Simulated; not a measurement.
**How many bands does the GW gap of SnH2C (chair-type functionalised monolayer) need?**

How do accuracy and time trade against each other in G0W0 on SnH2C (chair-type functionalised monolayer)?

Program: an electronic-structure code. Level of theory: G0W0 on PBE, plane waves, PAW; PAW set soft_1. Results are calculated unless marked as measured.

This is a report of a sequence of runs, with most program output left out.

## 1. Set-up

The cell holds 4 atoms: 1 C, 1 Sn and 2 H. Its edges and angles: a = 3.605 Å, b = 3.605 Å, c = 30.200 Å, α = 90.0°, β = 90.0°, γ = 120.0°. Vacuum lies along c.

The structure was relaxed with PBE. The runs that relaxed it are not among those shown. The Coulomb interaction is cut off across the vacuum.

## 2. 108 empty bands, screening to 27 eV

G0W0 replaces the xc potential by the self-energy, built once from these orbitals. Only a window of levels is corrected, while the sums run over the empty bands that the input names. This step takes PAW set soft_1 files.

The input, input.yaml:

```yaml
crystal:
  lattice:
    - [3.6052135561, 0.0, 0.0]
    - [-1.8026067781, 3.1222065257, 0.0]
    - [0.0, 0.0, 30.2]
  atoms:
    - { symbol: C, position: [0.3333333333, 0.6666666667, 0.5214790811] }
    - { symbol: Sn, position: [0.6666666667, 0.3333333333, 0.4994250545] }
    - { symbol: H, position: [0.3333333333, 0.6666666667, 0.5579564169] }
    - { symbol: H, position: [0.6666666667, 0.3333333333, 0.4420435831] }
  periodic: [true, true, false]
kpoints:
  mp_grid: { grid: [6, 6, 1] }
hamiltonian:
  xc: pbe
  pseudopotentials: { kind: paw, paw: { folder: soft_1 } }
scf:
  occupations: { method: fixed }
gw:
  n_empty_bands: 108
  ecut_chi: 27.0
  qp_bands: [v2, c2]
  qp_kpoints: band_edges
  screening: { model: contour_deformation }
```

Started as:

```sh
> dft run input.yaml --threads 4 --pin off --max-ram 17510MiB --backend cpu --events-out ev --progress --plain --runs-dir out
```

Wall time 22 s (4 threads of Arm Neoverse V1, shared host); peak memory 1 GiB.

Numbers from this step:

* bands summed: 118
* plane waves in the screening matrix: 127
* q-points in the mesh: 36
* G0W0 gap on the mesh: 3.313 eV
* k of the valence top: 0, 0, 0
* k of the conduction bottom: 0, 0, 0
* starting gap on the mesh: 2.159 eV
* Z at the valence top: 0.7635
* Z at the conduction bottom: 0.7976
* least direct G0W0 gap on the computed points: 3.313 eV

The gap on the mesh goes from 2.16 eV to 3.31 eV, a correction of +1.15 eV. Between the two edge states, bare exchange in place of the xc potential would open the gap by 5.90 eV, and correlation takes back 4.74 eV.

## 3. 306 empty bands, screening to 54 eV

Bands and screening cutoff are moved together, since each hides the error of the other.

Edit input.yaml of step 2 so:

```diff
@@ -19,4 +19,4 @@
 gw:
-  n_empty_bands: 108
-  ecut_chi: 27.0
+  n_empty_bands: 306
+  ecut_chi: 54.0
   qp_bands: [v2, c2]
```

It took 99 s on 4 threads; peak memory 2.7 GiB; 6.4 min of CPU time.

Numbers from this step:

* bands summed: 316
* plane waves in the screening matrix: 301
* q-points in the mesh: 36
* G0W0 gap on the mesh: 3.520 eV
* k of the valence top: 0, 0, 0
* k of the conduction bottom: 0, 0, 0
* starting gap on the mesh: 2.159 eV
* Z at the valence top: 0.7558
* Z at the conduction bottom: 0.7917
* least direct G0W0 gap on the computed points: 3.520 eV

Against the run with 6×6×1 mesh, 108 empty bands, screening to 27 eV, PAW set soft_1 files, the gap moves by +0.21 eV.

## 4. 659 empty bands, screening to 90 eV

Edit input.yaml of step 3 so:

```diff
@@ -18,5 +18,6 @@
   occupations: { method: fixed }
+  convergence: { dr2_threshold: 1.0e-10 }
 gw:
-  n_empty_bands: 306
-  ecut_chi: 54.0
+  n_empty_bands: 659
+  ecut_chi: 90.0
   qp_bands: [v2, c2]
```

Wall time 8.1 min (4 threads); peak memory 7.6 GiB.

Numbers from this step:

* bands summed: 669
* plane waves in the screening matrix: 665
* G0W0 gap on the mesh: 3.673 eV
* k of the valence top: 0, 0, 0
* k of the conduction bottom: 0, 0, 0
* starting gap on the mesh: 2.159 eV
* least direct G0W0 gap on the computed points: 3.673 eV

Against the run with 6×6×1 mesh, 306 empty bands, screening to 54 eV, PAW set soft_1 files, the gap moves by +0.15 eV.

## 5. Changing the k mesh: 3×3×1 mesh, 306 empty bands, screening to 54 eV, PAW set soft_1 files

Only the mesh changes. It samples the long-range screening, which converges on its own terms. Bands and cutoff differ from the step before, so it is read against an earlier run that matches them.

Edit input.yaml of step 4 so:

```diff
@@ -12,3 +12,3 @@
 kpoints:
-  mp_grid: { grid: [6, 6, 1] }
+  mp_grid: { grid: [3, 3, 1] }
 hamiltonian:
@@ -18,6 +18,5 @@
   occupations: { method: fixed }
-  convergence: { dr2_threshold: 1.0e-10 }
 gw:
-  n_empty_bands: 659
-  ecut_chi: 90.0
+  n_empty_bands: 306
+  ecut_chi: 54.0
   qp_bands: [v2, c2]
```

It took 29 s on 4 threads; peak memory 2 GiB.

Numbers from this step:

- bands summed: 316
- plane waves in the screening matrix: 301
- G0W0 gap on the mesh: 3.014 eV
- k of the valence top: 0, 0, 0
- k of the conduction bottom: 0, 0, 0
- starting gap on the mesh: 2.102 eV
- least direct G0W0 gap on the computed points: 3.014 eV

Against the run with 6×6×1 mesh, 306 empty bands, screening to 54 eV, PAW set soft_1 files, the gap moves by −0.51 eV, while the start moved by −0.06 eV.

## 6. Changing the k mesh: 9×9×1 mesh, 306 empty bands, screening to 54 eV, PAW set soft_1 files

Edit input.yaml of step 5 so:

```diff
@@ -12,3 +12,3 @@
 kpoints:
-  mp_grid: { grid: [3, 3, 1] }
+  mp_grid: { grid: [9, 9, 1] }
 hamiltonian:
```

Run time: 4.8 min. Hardware: 4 threads; peak memory 2.6 GiB; 19 min of CPU time.

Numbers from this step:

| Item | Value |
| --- | --- |
| bands summed | 316 |
| plane waves in the screening matrix | 301 |
| G0W0 gap on the mesh | 3.578 eV |
| k of the valence top | 0, 0, 0 |
| k of the conduction bottom | 0, 0, 0 |
| starting gap on the mesh | 2.163 eV |
| least direct G0W0 gap on the computed points | 3.578 eV |

Against the run with 3×3×1 mesh, 306 empty bands, screening to 54 eV, PAW set soft_1 files, the gap moves by +0.56 eV, while the start moved by +0.06 eV.

## 7. The runs together

Times are wall times on 4 threads of Arm Neoverse V1, shared host, good to a factor of about two.

```tsv
mesh	files	frequency	bands summed	cutoff (eV)	start (eV)	G0W0 (eV)	time	host memory (GiB)
6×6×1	PAW set soft_1	contour deformation	118	27	2.159	3.313	22 s	1.0
6×6×1	PAW set soft_1	contour deformation	316	54	2.159	3.520	99 s	2.7
6×6×1	PAW set soft_1	contour deformation	669	90	2.159	3.673	8.1 min	7.6
3×3×1	PAW set soft_1	contour deformation	316	54	2.102	3.014	29 s	2.0
9×9×1	PAW set soft_1	contour deformation	316	54	2.163	3.578	4.8 min	2.6
```

How the two edges are built up, in eV (the quasiparticle level is the starting level plus Σx plus Σc less Vxc):

```tsv
run	edge	start	Σx	Σc	Vxc	Z	QP
118 bands	valence top	-4.91	-17.83	2.05	-15.75	0.76	-4.93
118 bands	conduction bottom	-2.75	-8.28	-2.69	-12.11	0.80	-1.62
316 bands	valence top	-4.91	-17.83	1.67	-15.75	0.76	-5.32
316 bands	conduction bottom	-2.75	-8.28	-2.87	-12.11	0.79	-1.80
669 bands	valence top	-4.91	-17.83	1.35	-15.75	0.75	-5.63
669 bands	conduction bottom	-2.75	-8.28	-3.03	-12.11	0.79	-1.96
```

## 8. Outcome

- 118 bands, 27 eV: 3.313 eV
- 316 bands, 54 eV: 3.520 eV
- 669 bands, 90 eV: 3.673 eV
- estimated limit in bands and cutoff: 3.81 eV
- mesh and start: 6×6×1, PBE

In words: A line in one over the bands through the two highest rungs gives 3.81 eV, +0.14 eV from the top rung; the pair below gives 3.64 eV, so the estimate is still climbing. The rungs stand 0.50 eV (118 bands), 0.29 eV (316 bands) and 0.14 eV (669 bands) from it. From 118 to 669 bands the gap moves by +0.36 eV while the time grows 22-fold. Σc changes by −0.70 eV at the valence top and −0.34 eV at the conduction bottom, so the valence edge carries most of the change. On the 3×3×1 mesh in place of 6×6×1 the gap differs by −0.51 eV, of which −0.06 eV is already in the start. On the 9×9×1 mesh in place of 6×6×1 the gap differs by +0.06 eV, of which +0.004 eV is already in the start. The mesh in the plane is coarse for a sheet; gap and any exciton binding can still move on denser ones. The many-body steps are scalar-relativistic: spin-orbit coupling is not in them.

[Paths, hosts, dates, memory and timing lines, banners, echoed tables and standing remarks are left out of the program output.]

[Logs are printed without paths, hosts, clocks, repeated set-up lines and the standing remarks that a program may print on its own settings, such as how far it seeks lower states.]

[Runs of the session that timed out or met a known fault of the program may be left out.]

[Cells called generated may have been cut or substituted from an entry of the Crystallography Open Database or the Materials Project.]

[Hosts, paths, dates, database ids (printed as entryN), source tags and the programs' standing remarks are cut or masked in the printed files.]
